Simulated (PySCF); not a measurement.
Gas-phase reaction: InI₃ + 5 F₂ = InI + 2 IF₅

Computed with PySCF and rigid-rotor harmonic-oscillator thermochemistry at 1 bar. † marks an energy on the PBE0/def2-TZVP geometry and frequencies. MP2 freezes the core. All species are closed-shell singlets. I, In: scalar-relativistic def2 core potential, no spin-orbit coupling. MP2 isn't extrapolated to the basis-set limit.

MP2/def2-SVP† gives ΔH°(298 K) = -1184 kJ.

Question: What do ωB97M-V/def2-TZVP†, PBE/def2-TZVP†, BLYP/def2-TZVP† give?

Answer: ωB97M-V/def2-TZVP†: -1509 kJ; PBE/def2-TZVP†: -1565 kJ; BLYP/def2-TZVP†: -1519 kJ. For scale, ΔH°(298 K) is -1184 kJ at this level, -1509 kJ at ωB97M-V/def2-TZVP†, and runs from -1762 to -1010 kJ over the 18 levels computed.
